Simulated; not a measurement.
**Parameter sweep on a sheet of Te₃As₂ (5 atoms in the cell)**

```
CELL_PARAMETERS angstrom
      3.89628     0.00000     0.00000
     -1.94814     3.37428     0.00000
      0.00000     0.00000    20.80067
ATOMIC_POSITIONS crystal
  As 0.33333 0.66667 0.41435
  As 0.00000 0.00000 0.58565
  Te 0.00000 0.00000 0.33653
  Te 0.66667 0.33333 0.50000
  Te 0.33333 0.66667 0.66347
```

Base run A: PBE, harder PAW files (source: dft), self-consistent single point.

Its settings: basis.ecutwfc = 640 eV; kpoints.mp_grid.grid = 7 7 1; hamiltonian.xc = pbe; hamiltonian.pseudopotentials = {kind: paw, source: dft}; scf.occupations.method = methfessel_paxton; scf.occupations.width = 0.1 eV.

The starting cell was generated: these elements placed on a structure prototype, without a prior relaxation; it need not be a known phase or ordering of this composition. Spin-orbit coupling is off.

A dash stands where there is no value to compare (another energy zero or no entropy term, no result, no spin, no clean gap, or a mesh too coarse for one). 

Runs:
- B: hamiltonian.dispersion: default → d3bj [PBE-D3BJ]
- C: hamiltonian.xc: pbe → pbesol; hamiltonian.dispersion: default → d3bj [PBEsol-D3BJ]
- D: hamiltonian.dispersion: default → d3bjatm [PBE-D3BJ-ATM]
- E: hamiltonian.xc: pbe → revpbe; hamiltonian.dispersion: default → d3bjatm [revPBE-D3BJ-ATM]
- F: hamiltonian.dispersion: default → d4 [PBE-D4]
- G: hamiltonian.xc: pbe → pbesol; hamiltonian.dispersion: default → d4 [PBEsol-D4]

```json
[
 {"run": "A", "largest force (eV/Å)": "0.505", "gap on the mesh (eV)": "1.031", "dispersion energy (eV/atom)": "–"},
 {"run": "B", "largest force (eV/Å)": "0.360", "gap on the mesh (eV)": "1.031", "dispersion energy (eV/atom)": "-0.393"},
 {"run": "C", "largest force (eV/Å)": "0.230", "gap on the mesh (eV)": "1.017", "dispersion energy (eV/atom)": "-0.339"},
 {"run": "D", "largest force (eV/Å)": "0.363", "gap on the mesh (eV)": "1.031", "dispersion energy (eV/atom)": "-0.381"},
 {"run": "E", "largest force (eV/Å)": "0.326", "gap on the mesh (eV)": "1.037", "dispersion energy (eV/atom)": "-0.755"},
 {"run": "F", "largest force (eV/Å)": "0.340", "gap on the mesh (eV)": "1.031", "dispersion energy (eV/atom)": "-0.439"},
 {"run": "G", "largest force (eV/Å)": "0.251", "gap on the mesh (eV)": "1.017", "dispersion energy (eV/atom)": "-0.233"}
]
```

Run E against A: The largest force goes from 0.505 to 0.326 eV/Å and the gap on the mesh moves little (1.031 to 1.037 eV).

Run B against A: The largest force goes from 0.505 to 0.360 eV/Å and the gap on the mesh stays at 1.031 eV.

Run C against A: The largest force goes from 0.505 to 0.230 eV/Å and the gap on the mesh goes from 1.031 to 1.017 eV.

Keys are those of the program.
